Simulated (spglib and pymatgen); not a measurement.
```
Yb3Ag2
1.0
    8.20910     0.00000     0.00000
    0.00000     8.20910     0.00000
    0.00000     0.00000     4.15793
Yb Ag
6 4
Direct
  0.33792   0.83792   0.50000
  0.66208   0.16208   0.50000
  0.16208   0.33792   0.50000
  0.83792   0.66208   0.50000
  0.00000   0.00000   0.00000
  0.50000   0.50000   0.00000
  0.87073   0.37073   0.00000
  0.12927   0.62927   0.00000
  0.62927   0.87073   0.00000
  0.37073   0.12927   0.00000
```

Q: Give the reciprocal lattice vectors (with 2π) and the volume of the Brillouin zone.

A: rows in 1/Å:
```
0.7654  0.0000  0.0000
0.0000  0.7654  0.0000
0.0000  0.0000  1.5111
```

Zone volume 0.8853 Å⁻³.

Q: How many irreducible k-points remain of a Γ-centred 6×6×12 mesh, with time reversal?

A: 70 of 432.

Coordinates from mp-571608 of the Materials Project (computed, not measured). Analysis: spglib and pymatgen, 0.01 Å.
